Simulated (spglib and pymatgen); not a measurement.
Space group P4/mmm (No. 123); a = 2.663 Å, b = 2.663 Å, c = 3.664 Å, α = 90.00°, β = 90.00°, γ = 90.00°

```json
[
 {"atom": "Mn", "site": "1d", "symmetry": "4/mmm", "x": "0.5000", "y": "0.5000", "z": "0.5000"},
 {"atom": "Ir", "site": "1a", "symmetry": "4/mmm", "x": "0.0000", "y": "0.0000", "z": "0.0000"}
]
```

### Question
Which lines does a powder of this crystal give with Ag Kα radiation (λ = 0.560885 Å)?

### Answer
Simulated powder pattern, Ag Kα, λ = 0.560885 Å (kinematic, ideal powder, no thermal factors, no anomalous dispersion; the 30 strongest lines at most, above 1 %, up to 2θ = 30°):

```json
[
 {"2θ (°)": "8.78", "d (Å)": "3.664", "I/Imax (%)": "27", "hkl": "(001)"},
 {"2θ (°)": "12.09", "d (Å)": "2.663", "I/Imax (%)": "26", "hkl": "(100)"},
 {"2θ (°)": "14.96", "d (Å)": "2.154", "I/Imax (%)": "100", "hkl": "(101)"},
 {"2θ (°)": "17.13", "d (Å)": "1.883", "I/Imax (%)": "35", "hkl": "(110)"},
 {"2θ (°)": "17.61", "d (Å)": "1.832", "I/Imax (%)": "16", "hkl": "(002)"},
 {"2θ (°)": "19.28", "d (Å)": "1.675", "I/Imax (%)": "16", "hkl": "(111)"},
 {"2θ (°)": "21.41", "d (Å)": "1.509", "I/Imax (%)": "12", "hkl": "(102)"},
 {"2θ (°)": "24.32", "d (Å)": "1.331", "I/Imax (%)": "12", "hkl": "(200)"},
 {"2θ (°)": "24.66", "d (Å)": "1.313", "I/Imax (%)": "24", "hkl": "(112)"},
 {"2θ (°)": "25.90", "d (Å)": "1.251", "I/Imax (%)": "7.2", "hkl": "(201)"},
 {"2θ (°)": "26.55", "d (Å)": "1.221", "I/Imax (%)": "1.7", "hkl": "(003)"},
 {"2θ (°)": "27.24", "d (Å)": "1.191", "I/Imax (%)": "6.3", "hkl": "(210)"},
 {"2θ (°)": "28.67", "d (Å)": "1.133", "I/Imax (%)": "30", "hkl": "(211)"},
 {"2θ (°)": "29.26", "d (Å)": "1.110", "I/Imax (%)": "14", "hkl": "(103)"}
]
```

Coordinates from mp-2728 of the Materials Project (computed, not measured). (spglib and pymatgen; tolerance 0.01 Å.)
